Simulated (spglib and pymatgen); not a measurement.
Space group P6₃/mmc (No. 194); a = 4.0010 Å, b = 4.0010 Å, c = 19.9239 Å, α = 90.00°, β = 90.00°, γ = 120.00°

```csv
atom,site,symmetry,x,y,z
Sm,2a,-3m.,0.0000,0.0000,0.0000
Zn,2d,-6m2,0.6667,0.3333,0.2500
Zn,4f,3m.,0.3333,0.6667,0.1294
P,2c,-6m2,0.3333,0.6667,0.2500
P,4f,3m.,0.6667,0.3333,0.0868
```

All P atoms are moved by 0.15 Å along [001], the rest is kept.

Problem. What space group results, and how do the sites split?

Solution. Hexagonal, point group 6mm (order 12, from 24), Pearson symbol hP14. Sites in one of the equivalent settings:

Space group P6₃mc (No. 186); a = 4.001 Å, b = 4.001 Å, c = 19.924 Å, α = 90.00°, β = 90.00°, γ = 120.00°

```tsv
atom	site	symmetry	x	y	z
Sm	2a	3m.	0.0000	0.0000	0.0000
Zn	2b	3m.	0.6667	0.3333	0.2500
Zn	2b	3m.	0.3333	0.6667	0.1294
Zn	2b	3m.	0.3333	0.6667	0.3706
P	2b	3m.	0.3333	0.6667	0.2575
P	2b	3m.	0.6667	0.3333	0.0943
P	2b	3m.	0.6667	0.3333	0.4207
```

The structure is the DFT-relaxed one (GGA, GGA+U or r2SCAN) of Materials Project entry mp-15109. (spglib and pymatgen; tolerance 0.01 Å.)
